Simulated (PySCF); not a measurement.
Gas-phase reaction: SF2 + 2 F ⇌ SF4

Energies from PySCF, thermal terms from the rigid-rotor harmonic-oscillator model, ideal gas at 1 bar. Table values come from the NASA 1993 polynomials. S°(298 K) at PBE0/def2-TZVP differs from the NASA 1993 table for SF4 (-5 J/mol/K); whether the harmonic model or the table's entry is off was not settled. † marks an energy on the PBE0/def2-TZVP geometry and frequencies; other levels use their own. MP2 and CCSD(T) freeze the core. Open shells (unrestricted): F (multiplicity 2, electronic degeneracy 6); the rest are closed-shell singlets. Spin-orbit splitting is ignored; it lowers the true energy and changes the entropy of F. MP2 isn't extrapolated to the basis-set limit; its ΔH°(298 K) is -546.8 kJ in def2-SVP and -669.0 kJ in def2-TZVPP. CCSD(T) isn't extrapolated to the basis-set limit; its ΔH°(298 K) is -488.0 kJ in def2-SVP and -600.3 kJ in def2-TZVPP. The harmonic model lacks anharmonicity and excited electronic states, which grow with temperature; levels with a mode under 35 cm⁻¹ are left out. The table's entry may be an old estimate for SF2, SF4 (not checked at source).

ΔH° and ΔS° at 298 K: table -625 kJ, -276 J/K; CCSD(T)/def2-SVP† -488 kJ, -284 J/K; MP2/def2-SVP† -547 kJ, -284 J/K; MP2/def2-TZVPP† -669 kJ, -284 J/K; PBE/def2-SVP -658 kJ, -281 J/K; LDA/def2-TZVP† -883 kJ, -284 J/K.

With the heat capacities included, give log10 K at 500, 1000, 1200, 1400, 2000 K for each.


```csv
T (K),table,CCSD(T)/def2-SVP†,MP2/def2-SVP†,MP2/def2-TZVPP†,PBE/def2-SVP,LDA/def2-TZVP†
500,50.9,36.1,42.2,55.0,54.0,77.4
1000,18.2,10.6,13.7,20.0,19.7,31.2
1200,12.7,6.3,8.9,14.2,13.9,23.5
1400,8.8,3.3,5.5,10.1,9.9,18.1
2000,1.9,-2.1,-0.5,2.7,2.6,8.2
```
Ten kJ in ΔG° is worth 1.04 decades in K at 500 K and 0.26 at 2000 K. Holding ΔH° and ΔS° at their 298 K values would give 1.9 (table), -2.1 (CCSD(T)/def2-SVP†), -0.6 (MP2/def2-SVP†) at 2000 K.
